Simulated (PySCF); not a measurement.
Gas-phase reaction: GeH3 + 2 HCl = GeH2Cl2 + 3 H

Energies from PySCF, thermal terms from the rigid-rotor harmonic-oscillator model, ideal gas at 1 bar. † marks an energy on the PBE0/def2-TZVP geometry and frequencies; other levels use their own. MP2 and CCSD(T) freeze the core. 6-31G* has spherical d functions here. Open shells (unrestricted): GeH3 (multiplicity 2), H (multiplicity 2); the rest are closed-shell singlets. B3LYP is the form with VWN-RPA correlation. Ge: all electrons, no relativistic terms. GeH3: computed as isolated molecules; such fragments, hydroxides, amides, oligomers or adducts are transient or little studied in the gas. MP2 isn't extrapolated to the basis-set limit; its ΔH°(298 K) is 345.4 kJ in def2-SVP and 354.9 kJ in def2-TZVPP. CCSD(T) isn't extrapolated to the basis-set limit; its ΔH°(298 K) is 391.8 kJ in def2-SVP and 402.1 kJ in def2-TZVPP. The harmonic model lacks anharmonicity and excited electronic states, which grow with temperature; levels with a mode under 35 cm⁻¹ are left out.

```json
[
 {"level": "B3LYP/6-31G*", "ΔE electronic, kJ": "431", "ΔH°(298 K), kJ": "397", "ΔS°(298 K), J/K": "43", "ΔG°(1400 K), kJ": "304"},
 {"level": "BLYP/def2-TZVP†", "ΔE electronic, kJ": "450", "ΔH°(298 K), kJ": "416", "ΔS°(298 K), J/K": "42", "ΔG°(1400 K), kJ": "323"},
 {"level": "CCSD(T)/def2-SVP†", "ΔE electronic, kJ": "426", "ΔH°(298 K), kJ": "392", "ΔS°(298 K), J/K": "42", "ΔG°(1400 K), kJ": "300"},
 {"level": "M06-2X/def2-TZVP†", "ΔE electronic, kJ": "408", "ΔH°(298 K), kJ": "373", "ΔS°(298 K), J/K": "42", "ΔG°(1400 K), kJ": "281"},
 {"level": "MP2/def2-SVP†", "ΔE electronic, kJ": "380", "ΔH°(298 K), kJ": "345", "ΔS°(298 K), J/K": "42", "ΔG°(1400 K), kJ": "253"},
 {"level": "PBE/def2-SVP", "ΔE electronic, kJ": "400", "ΔH°(298 K), kJ": "367", "ΔS°(298 K), J/K": "42", "ΔG°(1400 K), kJ": "274"},
 {"level": "PBE/def2-TZVP†", "ΔE electronic, kJ": "413", "ΔH°(298 K), kJ": "378", "ΔS°(298 K), J/K": "42", "ΔG°(1400 K), kJ": "286"},
 {"level": "PBE0/def2-SVP†", "ΔE electronic, kJ": "404", "ΔH°(298 K), kJ": "369", "ΔS°(298 K), J/K": "42", "ΔG°(1400 K), kJ": "277"},
 {"level": "LDA/def2-TZVP†", "ΔE electronic, kJ": "451", "ΔH°(298 K), kJ": "416", "ΔS°(298 K), J/K": "42", "ΔG°(1400 K), kJ": "324"},
 {"level": "ωB97M-V/def2-TZVP†", "ΔE electronic, kJ": "425", "ΔH°(298 K), kJ": "391", "ΔS°(298 K), J/K": "42", "ΔG°(1400 K), kJ": "299"}
]
```
ΔH° is lowest at MP2/def2-SVP† and highest at LDA/def2-TZVP†. No reference value is set beside these.
